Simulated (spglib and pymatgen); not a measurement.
Space group Pm-3m (No. 221); a = 5.2068 Å, b = 5.2068 Å, c = 5.2068 Å, α = 90.00°, β = 90.00°, γ = 90.00°

| atom | site | symmetry | x | y | z |
|---|---|---|---|---|---|
| Cs | 1b | m-3m | 0.5000 | 0.5000 | 0.5000 |
| Au | 1a | m-3m | 0.0000 | 0.0000 | 0.0000 |
| Cl | 3d | 4/mm.m | 0.0000 | 0.0000 | 0.5000 |

**Question.** Generate every atomic position in the conventional cell.

**Answer.** 5 atoms, in fractional coordinates:

| atom | x | y | z |
|---|---|---|---|
| Cs | 0.5000 | 0.5000 | 0.5000 |
| Au | 0.0000 | 0.0000 | 0.0000 |
| Cl | 0.0000 | 0.0000 | 0.5000 |
| Cl | 0.0000 | 0.5000 | 0.0000 |
| Cl | 0.5000 | 0.0000 | 0.0000 |

The structure is the DFT-relaxed one (GGA, GGA+U or r2SCAN) of Materials Project entry mp-23026. By spglib and pymatgen, symprec 0.01 Å.
